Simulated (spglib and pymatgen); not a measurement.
K2Na4ZnSn2 in P2₁/c

Space group P2₁/c (No. 14); a = 11.6912 Å, b = 10.0449 Å, c = 11.4842 Å, α = γ = 90.00°, β = 119.40°

```json
[
 {"atom": "K", "site": "4e", "symmetry": "1", "x": "0.1767", "y": "0.6079", "z": "0.2967"},
 {"atom": "K", "site": "4e", "symmetry": "1", "x": "0.1449", "y": "0.9671", "z": "0.1833"},
 {"atom": "Na", "site": "4e", "symmetry": "1", "x": "0.5102", "y": "0.3403", "z": "0.0761"},
 {"atom": "Na", "site": "4e", "symmetry": "1", "x": "0.0072", "y": "0.8225", "z": "0.4272"},
 {"atom": "Na", "site": "4e", "symmetry": "1", "x": "0.4240", "y": "0.0246", "z": "0.1220"},
 {"atom": "Na", "site": "4e", "symmetry": "1", "x": "0.3320", "y": "0.2778", "z": "0.2615"},
 {"atom": "Zn", "site": "4e", "symmetry": "1", "x": "0.2435", "y": "0.4647", "z": "0.0121"},
 {"atom": "Sn", "site": "4e", "symmetry": "1", "x": "0.1615", "y": "0.2756", "z": "0.4231"},
 {"atom": "Sn", "site": "4e", "symmetry": "1", "x": "0.3521", "y": "0.6917", "z": "0.1147"}
]
```

### Question
How many optical modes are there at Γ, of which symmetry, and which show in IR and Raman spectra?

### Answer
Point group 2/m, 36 atoms in the primitive cell, 108 modes. Γ = 27Ag + 27Bg + 27Au + 27Bu. Acoustic: Au + 2Bu. IR active: 26Au + 25Bu. Raman active: 27Ag + 27Bg. Silent: none. (Labels as in phonopy's character tables, standard setting.)

Coordinates from mp-1211956 of the Materials Project (computed, not measured). By spglib and pymatgen, symprec 0.01 Å.
